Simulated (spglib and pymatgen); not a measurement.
# CuPtF₆: one structure

```cif
data_Cu2F12Pt2
_chemical_formula_sum 'Cu2 Pt2 F12'
_space_group_name_H-M_alt 'P-1'
_space_group_IT_number 2
_space_group_name_Hall '-P 1'
_cell_length_a 4.88954
_cell_length_b 4.90532
_cell_length_c 9.63882
_cell_angle_alpha 75.588
_cell_angle_beta 75.731
_cell_angle_gamma 60.314
loop_
_space_group_symop_operation_xyz
  'x, y, z'
  '-x, -y, -z'
loop_
_atom_site_label
_atom_site_type_symbol
_atom_site_symmetry_multiplicity
_atom_site_Wyckoff_symbol
_atom_site_fract_x
_atom_site_fract_y
_atom_site_fract_z
_atom_site_occupancy
Cu1 Cu 1 a 0.00000 0.00000 0.00000 1
Cu2 Cu 1 h 0.50000 0.50000 0.50000 1
Pt1 Pt 2 i 0.21964 0.27419 0.24991 1
F1 F 2 i 0.19276 0.90718 0.37132 1
F2 F 2 i 0.15200 0.44962 0.62387 1
F3 F 2 i 0.25643 0.64658 0.12584 1
F4 F 2 i 0.94564 0.30056 0.12478 1
F5 F 2 i 0.58638 0.00165 0.12780 1
F6 F 2 i 0.50304 0.24001 0.37352 1
```

**Question.** Which lines does a powder of this crystal give with Cu Kα radiation (λ = 1.54184 Å)?

**Answer.** Simulated powder pattern, Cu Kα, λ = 1.54184 Å (kinematic, ideal powder, no thermal factors, no anomalous dispersion; the 30 strongest lines at most, above 1 %, up to 2θ = 90°):

| 2θ (°) | I/Imax (%) | hkl |
|---|---|---|
| 19.22 | 38 | (002) |
| 21.83 | 28 | (011) |
| 21.91 | 28 | (110) |
| 21.92 | 27 | (101) |
| 24.51 | 100 | (0 -1 1) |
| 24.53 | 98 | (-1 0 1) |
| 24.72 | 99 | (112) |
| 33.31 | 43 | (1 1 -2) |
| 33.36 | 42 | (013) |
| 33.47 | 42 | (103) |
| 36.52 | 19 | (1 -1 0) |
| 36.64 | 21 | (121) |
| 36.76 | 20 | (211) |
| 41.55 | 15 | (-1 1 2) |
| 41.61 | 17 | (1 2 -1) |
| 41.93 | 16 | (213) |
| 44.51 | 17 | (022) |
| 44.67 | 18 | (220) |
| 44.70 | 17 | (202) |
| 50.24 | 14 | (0 -2 2) |
| 50.28 | 13 | (-2 0 2) |
| 50.69 | 15 | (224) |
| 54.44 | 15 | (-1 1 4) |
| 54.45 | 16 | (1 2 -3) |
| 54.48 | 15 | (2 1 -3) |
| 54.57 | 14 | (1 -1 4) |
| 54.73 | 15 | (125) |
| 54.89 | 15 | (215) |
| 63.93 | 13 | (3 2 -1)+(134) |
| 66.21 | 11 | (332) |

The structure is the DFT-relaxed one (GGA, GGA+U or r2SCAN) of Materials Project entry mp-28488. Analysis: spglib and pymatgen, 0.01 Å.
